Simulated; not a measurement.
# What W2NO2 monolayer distorts into, part 3 of 3

Aim: this structure of W2NO2 monolayer is to be tested for unstable modes, and one is followed downhill.

DFT LDA, scalar-relativistic, plane waves, PAW.

So far. Step 4 (The mode frozen in, largest atomic shift 0.22 Å): The energy, extrapolated to zero smearing, is -12.27 meV/atom against the undistorted cell. Step 5 (Energy along the mode, all amplitudes (two of the runs …): The lowest of the steps tried is at 0.22 Å, 12.3 meV/atom below the parent; the bottom of the well need not coincide with a step.

## (6) Relaxation from the frozen mode (continued)

Step by step (22 of 30):

```
step  energy less that of the first step (eV)  largest force component (eV/Å)  volume (Å³)
   1                                   0.0000                          0.7696       555.33
   2                                  -0.2126                          1.0556       532.54
   4                                  -0.3688                          2.1720       503.10
   5                                  -0.5242                          0.6498       519.36
   7                                  -0.7194                          1.7010       496.13
   8                                  -0.8246                          1.3303       486.12
   9                                  -0.9935                          0.3382       484.79
  11                                  -0.7714                          2.4384       469.38
  12                                  -1.1048                          0.3609       482.06
  13                                  -1.1676                          0.9238       476.19
  15                                  -1.2598                          0.3086       472.60
  16                                  -1.2665                          0.1237       474.18
  18                                  -1.2730                          0.0394       471.63
  19                                  -1.2728                          0.0109       472.13
  20                                  -1.2731                          0.0031       471.97
 22*                                  -1.2310                          0.0035       471.97
  23                                  -1.2328                          0.0153       470.97
  24                                  -1.2329                          0.0352       470.87
  26                                  -1.2331                          0.0025       470.79
  27                                  -1.2331                          0.0006       470.79
  29                                  -1.2318                          0.0003       470.77
 30*                                  -1.2317                          0.0003       470.77
```

Relaxation steps marked * repeat the geometry before them on a plane-wave basis chosen anew for their cell, so energy and pressure can jump there. Other such steps can lie between the rows shown. Relaxation steps 4, 11, 25 were tried and not accepted.

Forces are held to the 4 operations that the run works with; a distortion that breaks them can't arise in this run.

```
cell as run  before  after  change
      a (Å)   3.136  2.884  -8.0 %
      b (Å)   5.432  5.006  -7.8 %
```

The atoms that moved most (Å, along periodic axes as changes of fractional coordinates times the final cell, across vacuum about the mean position):

```
atom     dx      dy      dz  length
 O10  0.000   0.017  -0.573   0.573
  O8  0.000  -0.017   0.573   0.573
  W6  0.000   0.166  -0.419   0.451
  W4  0.000  -0.166   0.419   0.451
  O7  0.000  -0.046   0.337   0.340
  O9  0.000   0.046  -0.337   0.340
  W5  0.000  -0.073  -0.239   0.250
  W3  0.000   0.073   0.239   0.250
```

Final coordinates:

```
N W O
1.0
     2.88446    0.00000    0.00000
     0.00000    5.00639    0.00000
     0.00000    0.00000   32.60000
N W O
2 4 4
Direct
  0.50000 0.50883 0.30177
  0.00000 0.99117 0.31173
  0.00000 0.36581 0.34519
  0.50000 0.78236 0.35143
  0.50000 0.13419 0.26831
  0.00000 0.71764 0.26207
  0.50000 0.15845 0.37640
  0.00000 0.66229 0.39038
  0.00000 0.34155 0.23710
  0.50000 0.83771 0.22312
```

This step gave:

| Property | Result |
| --- | --- |
| area per atom | 1.444 Å² |

ELF in the bc plane at fractional x = 0.500, with atoms of N and W and O within 0.2 Å of it. It is the smooth field of the valence electrons, not physical close to the nuclei.

Ten even steps from '0' (0.00) to '9' (0.74), each cell a mean:
```
00000000000000
00000000000000
00000000000000
00000000000000
00000000000000
00000000000000
00000000000000
00000000000000
00000000000000
00000000000000
00000000000000
00000000000000
00000000000000
01110000000000
89997200012212
46664345367684
23324886874322
77684345543443
63211000269989
30000000025776
00000000000000
00000000000000
00000000000000
00000000000000
```
Columns run along b (5.0 Å), rows up along c (32.6 Å). Atoms in or near the plane, at fractional coordinates: N at (0.51, 0.30), W at (0.78, 0.35), W at (0.13, 0.27), O at (0.16, 0.38), O at (0.84, 0.22).

Electrostatic potential energy in the bc plane at fractional x = 0.500, with atoms of N and W and O within 0.2 Å of it. With pseudopotentials it is smooth inside the atoms' cores, unlike the true potential.

Ten even steps from '_' (-49 eV) to '@' (0 eV), each cell a mean:
```
@@@@@@@@@@@@@@@@@@@@@@@@@@@@
@@@@@@@@@@@@@@@@@@@@@@@@@@@@
@@@@@@@@@@@@@@@@@@@@@@@@@@@@
@@@@@@@@@@@@@@@@@@@@@@@@@@@@
@@@@@@@@@@@@@@@@@@@@@@@@@@@@
@@@@@@@@@@@@@@@@@@@@@@@@@@@@
@@@@@@@@@@@@@@@@@@@@@@@@@@@@
@@@@@@@@@@@@@@@@@@@@@@@@@@@@
@@@@@@@@@@@@@@@@@@@@@@@@@@@@
@@@@@@@@@@@@@@@@@@@@@@@@@@@@
@@@@@@@@@@@@@@@@@@@@@@@@@@@@
@@@@@@@@@@@@@@@@@@@@@@@@@@@@
@@@@@@@@@@@@@@@@@@@@@@@@@@@@
@@@@@@@@@@@@@@@@@@@@@@@@@@@@
%%++==++%%@@@@@@%%%%######%%
##**++**##%%%%##++..______--
##****####**::..--******####
________--############%%##++
%%####%%%%@@@@@@@@%%++....==
@@@@@@@@@@@@@@@@@@@@@@@@@@@@
@@@@@@@@@@@@@@@@@@@@@@@@@@@@
@@@@@@@@@@@@@@@@@@@@@@@@@@@@
@@@@@@@@@@@@@@@@@@@@@@@@@@@@
@@@@@@@@@@@@@@@@@@@@@@@@@@@@
```
Columns run along b (5.0 Å; values clipped at the 3rd and 97th percentile), rows up along c (32.6 Å). Atoms in or near the plane, at fractional coordinates: N at (0.51, 0.30), W at (0.78, 0.35), W at (0.13, 0.27), O at (0.16, 0.38), O at (0.84, 0.22).

Valence density in the bc plane at fractional x = 0.500, with atoms of N and W and O within 0.2 Å of it. It is the smooth field of the valence electrons, not physical close to the nuclei.

Ten steps, logarithmic in the rise over the least value, from '_' (0.0 e/Å³) to '@' (4.5 e/Å³), each cell a mean:
```
____________________________
____________________________
____________________________
____________________________
____________________________
____________________________
____________________________
____________________________
____________________________
____________________________
____________________________
____________________________
____________________________
____________________________
++%%@@%%++--::::::--++++==--
++######++====++**%%@@@@@@##
==++++====**%%%%%%**++++====
%%@@@@@@##++++++++======++**
++++++==--::....::==##@@@@##
..________________..::--==::
____________________________
____________________________
____________________________
____________________________
```
Columns run along b (5.0 Å), rows up along c (32.6 Å). Atoms in or near the plane, at fractional coordinates: N at (0.51, 0.30), W at (0.78, 0.35), W at (0.13, 0.27), O at (0.16, 0.38), O at (0.84, 0.22).

The distorted start has space group P2_1/m; the relaxation ends in P2_1/m.

## (7) Results

- unstable mode of the parent: q = (0, -0.5, 0), 134i cm⁻¹
- depth at the lowest point sampled: 12.3 meV/atom
- largest atomic shift at that point: 0.22 Å
- space group reached (within 0.01 Å): P2_1/m
- energy gained over the parent (first relaxation, on the mesh of the frozen mode): 135 meV/atom
- area per atom, phase reached: 1.44 Å²

**Reading.** From this start the structure relaxes into P2_1/m, 135 meV/atom below the parent. At the parent's cell the well is 12.27 meV/atom deep on the steps tried, with its lowest point at a shift of 0.22 Å. Relaxing atoms and cell changes the gain by +123.21 meV/atom against the lowest step (energies at zero smearing). Most of the total comes from this relaxation. The frozen pattern makes up only 20 % of the final shifts of the atoms, so other modes or strain give most of the change. The modes of the phase reached were not computed on this path. Of the 2 patterns followed to their end from this parent, this one reaches the lowest energy. Each path keeps the symmetry of its pattern, so a lower phase may lie along a pattern not tried. The q mesh stands for a supercell only 6.3 Å across, so branches between the solved wavevectors are rough. With no gap, or one that is small against the smearing, the frequencies hang on the k mesh and the smearing, most of all near Kohn anomalies. The phonon runs are without spin polarisation, although the cell has an odd electron count. In a sheet or slab the interpolated bending branch near Γ is rough, since the rotational sum rule isn't imposed. Spin-orbit coupling is left out, which can matter for the heavy elements here. A phonon run warned that its eigensolver left some bands unconverged in a pass. The starting cell was built on a prototype and not taken from a measurement.

Measured cost of this study's runs, whether or not they are used above (LDA, W2NO2, cutoff 420 eV), all on 8 threads of Intel Xeon Platinum 8488C (Sapphire Rapids), shared host:

| run | atoms | k-mesh | q-mesh | runs | wall time |
| --- | --- | --- | --- | --- | --- |
| SCF | 5 | 9×9×1 | – | 1 | 2.1 s |
| cell relaxation | 5 | 9×9×1 | – | 1 | 47 s |
| cell relaxation | 5 | 15×15×1 | – | 1 | 32 s |
| cell relaxation | 5 | 18×18×1 | – | 1 | 33 s |
| DFPT phonons | 5 | 18×18×1 | – | 1 | 4.9 min |
| DFPT phonons | 5 | 18×18×1 | 2×2×1 | 1 | 8.3 min |
| SCF | 10 | 12×8×1 | – | 11 | 12 to 19 s each |
| cell relaxation | 10 | 12×8×1 | – | 2 | 7 to 11 min each |

[Logs are printed without paths, hosts, clocks, repeated set-up lines and the standing remarks that a program may print on its own settings, such as how far it seeks lower states.]

[Hosts, paths, dates, database ids (printed as entryN), source tags and the programs' standing remarks are cut or masked in the printed files.]
